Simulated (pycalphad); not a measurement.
All values are pycalphad results on the COST 507 light-alloy database (1999) (1 atm), not direct measurements. These are 1990s assessments: newer ones move some temperatures and phases. Not assessed as a whole: an extrapolation from subsystems, which can miss ternary compounds. Amounts are mole fractions of atoms.

Give the equilibrium state of Al-2.177Mg-4.165Cr (wt.%) at 610 K.


```
T = 610.00 K, P = 101325 Pa, N = 1 mol of atoms
G = -22627 J/mol, H = 6535 J/mol, S = 47.81 J/(mol K)  (SER reference)
chemical potentials (J/mol): Al -20601, Mg -34667, Cr -96967
phase             fraction      x(Al)      x(Mg)      x(Cr)
FCC_A1              0.8356     0.9705     0.0294   9.24e-05
AL13CR2             0.1644     0.8667       none     0.1333
```

Give the equilibrium state of Al-2.177Mg-4.165Cr (wt.%) at 1010 K.


```
T = 1010.00 K, P = 101325 Pa, N = 1 mol of atoms
G = -45959 J/mol, H = 27862 J/mol, S = 73.09 J/(mol K)  (SER reference)
chemical potentials (J/mol): Al -43709, Mg -79783, Cr -105647
phase             fraction      x(Al)      x(Mg)      x(Cr)
LIQUID              0.8626     0.9672     0.0285     0.0043
AL13CR2             0.1374     0.8667       none     0.1333
```

Database names, with the compositions (at.%) that they take in these runs: AL13CR2: Al 87 Cr 13. FCC_A1 is fcc. An entry "none" or "no" means that the model of the phase leaves that element out.
